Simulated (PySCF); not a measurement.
Gas-phase reaction: 3 (CH₃)₃SiH ⇌ c-Si₃H₆ + 3 C₃H₈

Energies from PySCF, thermal terms from the rigid-rotor harmonic-oscillator model, ideal gas at 1 bar. † marks an energy on the PBE0/def2-TZVP geometry and frequencies; other levels use their own. MP2 and CCSD(T) freeze the core. 6-31G* has spherical d functions here. All species are closed-shell singlets. B3LYP is the form with VWN-RPA correlation. c-Si₃H₆: computed as isolated molecules; such fragments, hydroxides, amides, oligomers or adducts are transient or little studied in the gas. MP2 isn't extrapolated to the basis-set limit. CCSD(T) isn't extrapolated to the basis-set limit.

```json
[
 {"level": "B3LYP/def2-TZVP†", "ΔH°(298 K), kJ": "(withheld)"},
 {"level": "CCSD(T)/def2-SVP†", "ΔH°(298 K), kJ": "304"},
 {"level": "HF/6-31G*", "ΔH°(298 K), kJ": "341"},
 {"level": "MP2/def2-TZVPP†", "ΔH°(298 K), kJ": "416"},
 {"level": "PBE/def2-SVP", "ΔH°(298 K), kJ": "(withheld)"},
 {"level": "LDA/def2-TZVP†", "ΔH°(298 K), kJ": "(withheld)"},
 {"level": "ωB97M-V/def2-TZVP†", "ΔH°(298 K), kJ": "414"}
]
```

Problem. Complete the blanks.

Solution. 
- B3LYP/def2-TZVP†, ΔH°(298 K), kJ: 371
- PBE/def2-SVP, ΔH°(298 K), kJ: 300
- LDA/def2-TZVP†, ΔH°(298 K), kJ: 358
